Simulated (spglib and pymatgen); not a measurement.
Film: Ho3Ga9Pt2, Immm (No. 71), a = 4.2764 Å, b = 9.6031 Å, c = 12.4880 Å, α = β = γ = 90.00°.

Substrate: InP, F-43m (No. 216), a = b = c = 5.9039 Å, α = β = γ = 90.00°; face (110).

Q: Find a small coincidence cell for low-index faces of Ho3Ga9Pt2 on InP (110), and its misfit.

A: Several could match; the one computed here: lattice matching after Zur and McGill, cells up to 250 Å², about 3 % in length and 1 % in angle, strain as put on the film; geometry alone, chemistry at the interface ignored.

```
film face  film meshes  substrate meshes  area (Å²)  side 1 (Å)  side 2 (Å)  angle (°)  strain 1 (%)  strain 2 (%)
---------  -----------  ----------------  ---------  ----------  ----------  ---------  ------------  ------------
(100)             none                 –          –           –           –          –             –             –
(010)             none                 –          –           –           –          –             –             –
(001)                3                 5      123.2        4.17       29.52       90.0          -2.4          +2.5
(110)                3                 8      197.2        8.35       23.98       80.0          +2.3          -1.9
```

InP: Structure: Materials Project mp-20351, relaxed with DFT.

Structure: Materials Project mp-1104106, relaxed with DFT. By spglib and pymatgen, symprec 0.01 Å.
